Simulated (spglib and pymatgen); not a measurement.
# SrGaSiH in P3m1

Space group P3m1 (No. 156); a = b = 4.2021 Å, c = 4.9478 Å, α = β = 90.00°, γ = 120.00°

```
atom  site  symmetry       x       y       z
----  ----  --------  ------  ------  ------
Sr      1a       3m.  0.0000  0.0000  0.9969
Ga      1c       3m.  0.6667  0.3333  0.5477
Si      1b       3m.  0.3333  0.6667  0.4440
H       1c       3m.  0.6667  0.3333  0.9083
```

In a 2×2×2 supercell of the conventional cell, repeated periodically, the Sr atom at (0.0000, 0.0000, 0.9969) of the first cell is removed; no atom relaxes.

Problem. Give the symmetry of the changed crystal and its independent sites.

Solution. Trigonal, point group 3m (order 6, from 6), Pearson symbol hP31. (No energy is implied.) Sites in one of the equivalent settings:

Space group P3m1 (No. 156); a = b = 8.404 Å, c = 9.896 Å, α = β = 90.00°, γ = 120.00°

```tsv
atom	site	symmetry	x	y	z
Sr	1a	3m.	0.0000	0.0000	0.9984
Sr	3d	.m.	0.5000	0.5000	0.4984
Sr	3d	.m.	0.5000	0.5000	0.9984
Ga	3d	.m.	0.3333	0.1667	0.2738
Ga	3d	.m.	0.3333	0.1667	0.7738
Ga	1b	3m.	0.3333	0.6667	0.2738
Ga	1b	3m.	0.3333	0.6667	0.7738
Si	3d	.m.	0.1667	0.3333	0.2220
Si	3d	.m.	0.1667	0.3333	0.7220
Si	1c	3m.	0.6667	0.3333	0.2220
Si	1c	3m.	0.6667	0.3333	0.7220
H	3d	.m.	0.3333	0.1667	0.4542
H	3d	.m.	0.3333	0.1667	0.9542
H	1b	3m.	0.3333	0.6667	0.4542
H	1b	3m.	0.3333	0.6667	0.9542
```

Coordinates from mp-979137 of the Materials Project (computed, not measured). Worked out with spglib and pymatgen to 0.01 Å.
